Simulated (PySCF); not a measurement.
Gas-phase reaction: VOF3 + F2O ⇌ VF5 + 2 O

Method: PySCF energies (xtb for GFN2) plus ideal-gas RRHO corrections (1 bar). † marks an energy on the PBE0/def2-TZVP geometry and frequencies; other levels use their own. MP2 freezes the core. Open shells (unrestricted): O (multiplicity 3); the rest are closed-shell singlets. GFN2 has no spin-polarisation term. Spin-orbit splitting is ignored; it lowers the true energy and changes the entropy of O. B3LYP is the form with VWN-RPA correlation. MP2 isn't extrapolated to the basis-set limit.

```
level               ΔH°(298 K), kJ
------------------  --------------
B3LYP/def2-TZVP†               217
GFN2-xTB                       773
HF/def2-TZVP†                    ?
MP2/def2-SVP†                    ?
r2SCAN/def2-TZVP†              210
ωB97X-V/def2-TZVP†               ?
```

Task: What belongs in the gaps?

Result: 
- HF/def2-TZVP†, ΔH°(298 K), kJ: -252
- MP2/def2-SVP†, ΔH°(298 K), kJ: 291
- ωB97X-V/def2-TZVP†, ΔH°(298 K), kJ: 236
